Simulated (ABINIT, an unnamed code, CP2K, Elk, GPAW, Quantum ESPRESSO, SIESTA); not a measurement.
## One structure in several programs: Rb2Te5 (C2/m, 7 atoms in the cell)

Self-consistent single point.

```
CELL_PARAMETERS angstrom
      5.86799    -4.63622     0.00000
      5.86799     4.63622     0.00000
     -2.63386     0.00000     5.17721
ATOMIC_POSITIONS crystal
  Rb 0.31837 0.31837 0.64140
  Rb 0.68163 0.68163 0.35860
  Te 0.00000 0.00000 0.00000
  Te 0.85460 0.32992 0.75896
  Te 0.14540 0.67008 0.24104
  Te 0.67008 0.14540 0.24104
  Te 0.32992 0.85460 0.75896
```

Shared settings, as the unnamed code writes them: kpoints.mp_grid.grid = 2 2 3; scf.occupations.method = fermi_dirac; scf.occupations.width = 0.05 eV. Potentials and cutoffs stand in the table.

| code | model | pressure (GPa) | largest force (eV/Å) | gap on the mesh (eV) | cutoff |
|---|---|---|---|---|---|
| unnamed code | PBEsol, default PAW files made with PBE | -1.00 | 0.167 | 0.540 | 420 eV |
| SIESTA | GGA PBEsol, numerical atomic orbitals DZP, PseudoDojo PBEsol standard norm-conserving potentials (rewritten from UPF to PSML) | -0.24 | 0.744 | 0.537 | grid 350 Ry |
| Quantum ESPRESSO | PBEsol, SSSP 1.1.2 precision (PBE) pseudopotentials | -0.88 | 0.253 | 0.522 | 75 Ry |
| CP2K | PBEsol, GPW, DZVP-MOLOPT-SR-GTH basis, GTH-PBE potentials (GTH_POTENTIALS) | 0.07 | 0.455 | 0.474 | grid 500 Ry |
| GPAW | PBEsol, GPAW PAW datasets PBEsol (made by gpaw-setup) | -1.14 | 0.157 | 0.533 | 600 eV |
| Elk | PBEsol, all-electron FP-LAPW, Elk's shipped species files, APW+lo basis with extra local orbitals | – | – | 0.544 | rgkmax 7.5 |
| ABINIT | PBEsol, PAW (JTH v2.0 PBE PAW, files made for PBE) | -0.87 | 0.233 | 0.529 | 20 Ha |

Size of the force on each atom (eV/Å): Sizes of forces hide their directions.

```csv
code,Rb1,Rb2,Te3,Te4,Te5,Te6,Te7
unnamed code,0.025,0.025,0.000,0.167,0.167,0.167,0.167
SIESTA,0.044,0.044,0.000,0.744,0.744,0.744,0.744
Quantum ESPRESSO,0.028,0.028,0.000,0.253,0.253,0.253,0.253
CP2K,0.042,0.042,0.000,0.455,0.455,0.455,0.455
GPAW,0.026,0.026,0.000,0.157,0.157,0.157,0.157
ABINIT,0.028,0.028,0.000,0.233,0.233,0.233,0.233
```

A dash marks a value that a program does not give, or that is left out as unsure.

Gaps are read on the mesh.

On the unnamed code's run: spin-orbit coupling is off.

The spread over the programs that give each value: pressure within 1.21 GPa; largest force within 0.587 eV/Å; gap on the mesh within 0.070 eV.

SIESTA and CP2K use small atom-centred bases, whose incompleteness enters pressures, forces and empty levels differently from a plane-wave cutoff. Elk treats all electrons, but the usual bases taken here (sphere radii, linearisation, local orbitals, empty states) were not tested for convergence, so the values are no reference for the others. The unnamed code's pressure is given at a fixed set of plane waves, as the other plane-wave codes print theirs. In the pressure, CP2K (by 1.01) lies more than 1 GPa from the median of the plane-wave programs. In the force vectors, SIESTA (by 0.589) and CP2K (by 0.307) lie more than 0.08 eV/Å from the median of the plane-wave programs.

The starting cell comes from a database of computed structures (which also holds hypothetical and non-ambient phases and stackings), without a prior relaxation at this level.

Keys are those of the unnamed code.
